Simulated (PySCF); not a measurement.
Constitutional and geometric isomers with formula C2H2Cl2. Isolated molecules, 0 K electronic values unless said otherwise. Strings in code marks are SMILES.

Computed with PBE-D3(BJ)/def2-TZVP // r2SCAN-D4/def2-TZVP in PySCF. All candidates: neutral, multiplicity 1. 

```json
{
  "LUMO": "-1.48 eV",
  "dipole_moment": "1.69 D",
  "HOMO": "-6.19 eV"
}
```

Say which member has these values.
(A) `C=C(Cl)Cl`
(B) `Cl/C=C/Cl`
(C) `Cl/C=C\Cl`

C, `Cl/C=C\Cl`. The others give `Cl/C=C/Cl`: -1.61 eV, 0.00 D, -6.17 eV; `C=C(Cl)Cl`: -1.58 eV, 1.13 D, -6.41 eV
